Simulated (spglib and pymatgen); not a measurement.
Space group P1 (No. 1); a = 7.5877 Å, b = 7.7995 Å, c = 7.8632 Å, α = 71.35°, β = 87.68°, γ = 85.71°

```json
[
 {"atom": "K", "site": "1a", "symmetry": "1", "x": "0.0326", "y": "0.7418", "z": "0.2199"},
 {"atom": "K", "site": "1a", "symmetry": "1", "x": "0.3381", "y": "0.8120", "z": "0.6653"},
 {"atom": "K", "site": "1a", "symmetry": "1", "x": "0.6599", "y": "0.1949", "z": "0.3319"},
 {"atom": "K", "site": "1a", "symmetry": "1", "x": "0.9681", "y": "0.2568", "z": "0.7812"},
 {"atom": "H", "site": "1a", "symmetry": "1", "x": "0.2537", "y": "0.4266", "z": "0.0306"},
 {"atom": "H", "site": "1a", "symmetry": "1", "x": "0.3784", "y": "0.9285", "z": "0.9687"},
 {"atom": "H", "site": "1a", "symmetry": "1", "x": "0.4906", "y": "0.5354", "z": "0.4729"},
 {"atom": "H", "site": "1a", "symmetry": "1", "x": "0.6402", "y": "0.9997", "z": "0.0837"},
 {"atom": "H", "site": "1a", "symmetry": "1", "x": "0.7460", "y": "0.5720", "z": "0.9722"},
 {"atom": "P", "site": "1a", "symmetry": "1", "x": "0.5412", "y": "0.7193", "z": "0.1938"},
 {"atom": "Se", "site": "1a", "symmetry": "1", "x": "0.1275", "y": "0.2164", "z": "0.2788"},
 {"atom": "Se", "site": "1a", "symmetry": "1", "x": "0.4678", "y": "0.2724", "z": "0.8043"},
 {"atom": "Se", "site": "1a", "symmetry": "1", "x": "0.8715", "y": "0.7825", "z": "0.7227"},
 {"atom": "O", "site": "1a", "symmetry": "1", "x": "0.0098", "y": "0.1346", "z": "0.1524"},
 {"atom": "O", "site": "1a", "symmetry": "1", "x": "0.0054", "y": "0.2685", "z": "0.4358"},
 {"atom": "O", "site": "1a", "symmetry": "1", "x": "0.1910", "y": "0.4340", "z": "0.1467"},
 {"atom": "O", "site": "1a", "symmetry": "1", "x": "0.3115", "y": "0.0907", "z": "0.3492"},
 {"atom": "O", "site": "1a", "symmetry": "1", "x": "0.3405", "y": "0.1009", "z": "0.8157"},
 {"atom": "O", "site": "1a", "symmetry": "1", "x": "0.3384", "y": "0.4409", "z": "0.8414"},
 {"atom": "O", "site": "1a", "symmetry": "1", "x": "0.3871", "y": "0.7958", "z": "0.0560"},
 {"atom": "O", "site": "1a", "symmetry": "1", "x": "0.4464", "y": "0.6592", "z": "0.3836"},
 {"atom": "O", "site": "1a", "symmetry": "1", "x": "0.5616", "y": "0.3540", "z": "0.6009"},
 {"atom": "O", "site": "1a", "symmetry": "1", "x": "0.6285", "y": "0.1953", "z": "0.9558"},
 {"atom": "O", "site": "1a", "symmetry": "1", "x": "0.6533", "y": "0.5656", "z": "0.1610"},
 {"atom": "O", "site": "1a", "symmetry": "1", "x": "0.6561", "y": "0.8816", "z": "0.1902"},
 {"atom": "O", "site": "1a", "symmetry": "1", "x": "0.6880", "y": "0.9083", "z": "0.6509"},
 {"atom": "O", "site": "1a", "symmetry": "1", "x": "0.8080", "y": "0.5654", "z": "0.8560"},
 {"atom": "O", "site": "1a", "symmetry": "1", "x": "0.9940", "y": "0.7309", "z": "0.5655"},
 {"atom": "O", "site": "1a", "symmetry": "1", "x": "0.9896", "y": "0.8639", "z": "0.8494"}
]
```

Primitive lattice vectors (Å):
```
7.5877  0.0000  0.0000
0.5828  7.7777  0.0000
0.3185  2.4972  7.4493
```

Compute the reciprocal basis b1, b2, b3 (a_i·b_j = 2π δ_ij).

rows in 1/Å:
```
 0.8281  -0.0621  -0.0146
 0.0000   0.8079  -0.2708
 0.0000   0.0000   0.8435
```

Zone volume 0.5642 Å⁻³.

How many irreducible k-points remain of a Γ-centred 4×4×4 mesh, with time reversal?

36 of 64.

Structure: Materials Project mp-695043, relaxed with DFT. (spglib and pymatgen; tolerance 0.01 Å.)
